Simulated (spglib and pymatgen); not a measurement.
```cif
data_Cl24K4Lu4Rb8
_chemical_formula_sum 'K4 Rb8 Lu4 Cl24'
_space_group_name_H-M_alt 'Fm-3m'
_space_group_IT_number 225
_space_group_name_Hall '-F 4 2 3'
_cell_length_a 11.14929
_cell_length_b 11.14929
_cell_length_c 11.14929
_cell_angle_alpha 90.000
_cell_angle_beta 90.000
_cell_angle_gamma 90.000
loop_
_atom_site_label
_atom_site_type_symbol
_atom_site_symmetry_multiplicity
_atom_site_Wyckoff_symbol
_atom_site_fract_x
_atom_site_fract_y
_atom_site_fract_z
_atom_site_occupancy
K1 K 4 b 0.50000 0.50000 0.50000 1
Rb1 Rb 8 c 0.25000 0.25000 0.25000 1
Lu1 Lu 4 a 0.00000 0.00000 0.00000 1
Cl1 Cl 24 e 0.00000 0.00000 0.23128 1
```

### Question
How many optical modes are there at Γ, of which symmetry, and which show in IR and Raman spectra?

### Answer
Point group m-3m, 10 atoms in the primitive cell, 30 modes. Γ = A1g + Eg + T1g + 2T2g + 5T1u + T2u. Acoustic: T1u. IR active: 4T1u. Raman active: A1g + Eg + 2T2g. Silent: T1g + T2u. (Labels as in phonopy's character tables, standard setting.)

The structure is the DFT-relaxed one (GGA, GGA+U or r2SCAN) of Materials Project entry mp-1114035. By spglib and pymatgen, symprec 0.01 Å.
